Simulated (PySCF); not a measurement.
Gas-phase reaction: InH2Cl + InHCl2 + 3 Br2 ⇌ 2 InBr3 + 3 HCl

Energies from PySCF (xtb for GFN2), thermal terms from the rigid-rotor harmonic-oscillator model, ideal gas at 1 bar. † marks an energy on the PBE0/def2-TZVP geometry and frequencies; other levels use their own. CCSD(T) freezes the core. All species are closed-shell singlets. In: scalar-relativistic def2 core potential, no spin-orbit coupling. Br: all electrons, no relativistic terms. InH2Cl, InHCl2: computed as isolated molecules; such fragments, hydroxides, amides, oligomers or adducts are transient or little studied in the gas. CCSD(T) isn't extrapolated to the basis-set limit.

CCSD(T)/def2-SVP† gives ΔH°(298 K) = -744 kJ.

Q: What do LDA/def2-TZVP†, HF/def2-TZVP†, GFN2-xTB give?

A: LDA/def2-TZVP†: -638 kJ; HF/def2-TZVP†: -739 kJ; GFN2-xTB: -484 kJ. For scale, ΔH°(298 K) is -744 kJ at this level, -670 kJ at ωB97M-V/def2-TZVP†, and runs from -792 to -484 kJ over the 18 levels computed.
